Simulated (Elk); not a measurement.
Worked example: self-consistent single point of ZrN (I4mm, 2 atoms in the cell) in Elk.

Computed with PBE, all-electron FP-LAPW, Elk's shipped species files, default APW+lo basis (Elk).

```
CELL_PARAMETERS angstrom
      0.00000     2.28313     2.28313
      2.28313     0.00000     2.28313
      2.28313     2.28313     0.00000
ATOMIC_POSITIONS crystal
  Zr 0.01095 0.01095 0.98905
  N  0.50000 0.50000 0.50000
```

Reference input (self-consistent single point, DFT, PBE, all-electron FP-LAPW, Elk's shipped species files, default APW+lo basis): xctype = 20; swidth = 0.00367493 Ha; ngridk = 6 6 6; rmtscf = 0.9; maxscl = 100. This run's input differs from it in these lines:…

```diff
@@ -36,3 +36,3 @@
 ngridk
-  6 6 6
+  12 12 12
```

Log, with long lists cut:

```
│ Self-consistent loop started │
│ Loop number : 1 │
 total energy                :     -3655.14201523
│ Loop number : 2 │
 total energy                :     -3655.24244101
RMS change in Kohn-Sham potential (target) :    1.774001377     (  0.1000000000E-05)
Absolute change in total energy (target)   :   0.1004257748     (  0.1000000000E-03)
│ Loop number : 3 │
 total energy                :     -3655.14886685
RMS change in Kohn-Sham potential (target) :    1.744576830     (  0.1000000000E-05)
Absolute change in total energy (target)   :   0.6846771284E-01 (  0.1000000000E-03)
│ Loop number : 4 │
   [... lines left out ...]
Absolute change in total energy (target)   :   0.1868663535E-03 (  0.1000000000E-03)
│ Loop number : 15 │
 total energy                :     -3654.18659584
RMS change in Kohn-Sham potential (target) :   0.9003913310E-06 (  0.1000000000E-05)
Absolute change in total energy (target)   :   0.1160663492E-03 (  0.1000000000E-03)
│ Loop number : 16 │
 total energy                :     -3654.18659957
RMS change in Kohn-Sham potential (target) :   0.2881180080E-06 (  0.1000000000E-05)
Absolute change in total energy (target)   :   0.2528334562E-04 (  0.1000000000E-03)
Convergence targets achieved

│ Loop number : 17 │

Energies :
 Fermi                       :     0.499665248685
 total energy                :     -3654.18660252

Density of states at Fermi energy :    13.30939445
 (states/Hartree/unit cell)

Estimated indirect band gap :   0.5450171081E-02
 from k-point    217 to k-point     90
Estimated direct band gap   :   0.8704571109E-02
 at k-point     90

Charges :
 core                        :    30.00000000
 valence                     :    17.00000000
 interstitial                :    3.529356644
 muffin-tins (core leakage)
  species :    1 (Zr)
   atom    1                 :    37.43923940     (  0.1834186978E-04)
  species :    2 (N)
   atom    1                 :    6.031403955     (  0.1227904003E-05)
 total in muffin-tins        :    43.47064336
 total calculated charge     :    47.00297972
 total charge                :    47.00000000
 error                       :   0.2979721853E-02

│ Self-consistent loop stopped │
```

The run converged in 17 iterations. The count includes the last loop, which Elk runs after its targets are met. Against the reference run the free energy rises by 13.8 meV/atom.

The starting cell has typed, rounded lattice constants, without a prior relaxation at this level. Its lattice was rescaled by up to half a per cent. One atom was moved a little off its site on purpose. Values depend on the basis (sphere radii, cutoffs, local orbitals), which need not be converged. The log's line on a gap gives a spacing of levels on this mesh, which the program prints for metals too.
